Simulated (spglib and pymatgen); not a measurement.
## SrLaCuO4 in I4mm

```cif
data_Cu2La2O8Sr2
_chemical_formula_sum 'Sr2 La2 Cu2 O8'
_space_group_name_H-M_alt 'I4mm'
_space_group_IT_number 107
_space_group_name_Hall 'I 4 -2'
_cell_length_a 3.86983
_cell_length_b 3.86983
_cell_length_c 12.56694
_cell_angle_alpha 90.000
_cell_angle_beta 90.000
_cell_angle_gamma 90.000
loop_
_atom_site_label
_atom_site_type_symbol
_atom_site_symmetry_multiplicity
_atom_site_Wyckoff_symbol
_atom_site_fract_x
_atom_site_fract_y
_atom_site_fract_z
_atom_site_occupancy
Sr1 Sr 2 a 0.00000 0.00000 0.63962 1
La1 La 2 a 0.00000 0.00000 0.36023 1
Cu1 Cu 2 a 0.00000 0.00000 0.00192 1
O1 O 4 b 0.00000 0.50000 0.49444 1
O2 O 2 a 0.00000 0.00000 0.83550 1
O3 O 2 a 0.00000 0.00000 0.17385 1
```

Problem. Do the factor-group analysis of the Γ-point phonons.

Solution. Point group 4mm, 7 atoms in the primitive cell, 21 modes. Γ = 6A1 + B1 + 7E. Acoustic: A1 + E. IR active: 5A1 + 6E. Raman active: 5A1 + B1 + 6E. Silent: none. (Labels as in phonopy's character tables, standard setting.)

Coordinates from mp-1218202 of the Materials Project (computed, not measured). Analysis: spglib and pymatgen, 0.01 Å.
